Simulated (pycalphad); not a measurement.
# Effect of Zn content in Cu-Zn

CALPHAD calculation (pycalphad, COST 507 light-alloy database (1999)), 1 atm. No gas phase is included, though pure Zn would boil below 1048 °C. The data set is of 1999 and partly superseded. Phase fractions are per mole of atoms. Diffusion is slow at the low end, where real alloys seldom reach equilibrium.

```json
[
 {"alloy": "Cu-9.747Zn (wt.%)", "liquidus (°C)": "1048", "first solid": "FCC_A1", "solidus (°C)": "1036", "phases at 152 °C": "FCC_A1 1.00"},
 {"alloy": "Cu-14.6Zn (wt.%)", "liquidus (°C)": "1027", "first solid": "FCC_A1", "solidus (°C)": "1010", "phases at 152 °C": "FCC_A1 1.00"},
 {"alloy": "Cu-19.44Zn (wt.%)", "liquidus (°C)": "1005", "first solid": "FCC_A1", "solidus (°C)": "982", "phases at 152 °C": "FCC_A1 1.00"},
 {"alloy": "Cu-29.08Zn (wt.%)", "liquidus (°C)": "954", "first solid": "FCC_A1", "solidus (°C)": "924", "phases at 152 °C": "FCC_A1 1.00"},
 {"alloy": "Cu-76.52Zn (wt.%)", "liquidus (°C)": "748", "first solid": "CUZN_GAMMA", "solidus (°C)": "627", "phases at 152 °C": "HCP_A3 0.72, CUZN_GAMMA 0.28"}
]
```

Database names, with the compositions (at.%) that they take in these runs: CUZN_GAMMA: Zn 64-69 Cu 31-36. FCC_A1 is fcc; HCP_A3 is hcp. In Cu-Zn the hcp model also describes the ε phase near CuZn₄.
